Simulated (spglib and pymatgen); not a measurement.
**TiNbC₂ in R-3m**

Space group R-3m, hexagonal axes (No. 166); a = b = 3.130 Å, c = 15.290 Å, α = β = 90.00°, γ = 120.00°

```csv
atom,site,symmetry,x,y,z
Ti,3b,-3m,0.0000,0.0000,0.5000
Nb,3a,-3m,0.0000,0.0000,0.0000
C,6c,3m,0.0000,0.0000,0.2476
```

List all atoms of the conventional cell.

12 atoms, in fractional coordinates:

```csv
atom,x,y,z
Ti,0.0000,0.0000,0.5000
Ti,0.3333,0.6667,0.1667
Ti,0.6667,0.3333,0.8333
Nb,0.0000,0.0000,0.0000
Nb,0.3333,0.6667,0.6667
Nb,0.6667,0.3333,0.3333
C,0.0000,0.0000,0.2476
C,0.0000,0.0000,0.7524
C,0.3333,0.6667,0.4191
C,0.3333,0.6667,0.9143
C,0.6667,0.3333,0.0857
C,0.6667,0.3333,0.5809
```

The structure is the DFT-relaxed one (GGA, GGA+U or r2SCAN) of Materials Project entry mp-1216707. By spglib and pymatgen, symprec 0.01 Å.
